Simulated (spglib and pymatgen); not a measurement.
Simulated powder pattern, Cu Kα, λ = 1.54184 Å (kinematic, ideal powder, no thermal factors, no anomalous dispersion; the 14 strongest lines at most, above 1 %, up to 2θ = 90°):

```tsv
2θ (°)	I/Imax (%)
25.65	23
26.74	41
28.67	100
29.67	73
30.22	62
30.64	43
31.30	89
31.32	43
41.81	39
44.07	20
46.76	34
52.45	25
52.71	18
53.15	19
```

Problem. Which structure gives this pattern?
(A) Rb3ClO, Pnma (No. 62), a = 8.7137 Å, b = 4.3214 Å, c = 15.7208 Å, α = β = γ = 90.00°
(B) Rb(OsO3)2, Fd-3m, origin choice 1 (No. 227), a = b = c = 10.1520 Å, α = β = γ = 90.00°
(C) Rb2PbO2, P-1 (No. 2), a = 7.5728 Å, b = 7.8045 Å, c = 10.4155 Å, α = 84.89°, β = 70.38°, γ = 61.08°
(D) RbMgCl3, P6₃/mmc (No. 194), a = b = 7.0954 Å, c = 11.8695 Å, α = β = 90.00°, γ = 120.00°

Solution. A, Rb3ClO, Pnma (No. 62), a = 8.7137 Å, b = 4.3214 Å, c = 15.7208 Å, α = β = γ = 90.00°

Other candidates: Rb(OsO3)2, DFT-relaxed, Materials Project mp-5050; Rb2PbO2, DFT-relaxed, Materials Project mp-504598; RbMgCl3, DFT-relaxed, Materials Project mp-27208.

The structure is the DFT-relaxed one (GGA, GGA+U or r2SCAN) of Materials Project entry mp-755428. Worked out with spglib and pymatgen to 0.01 Å.
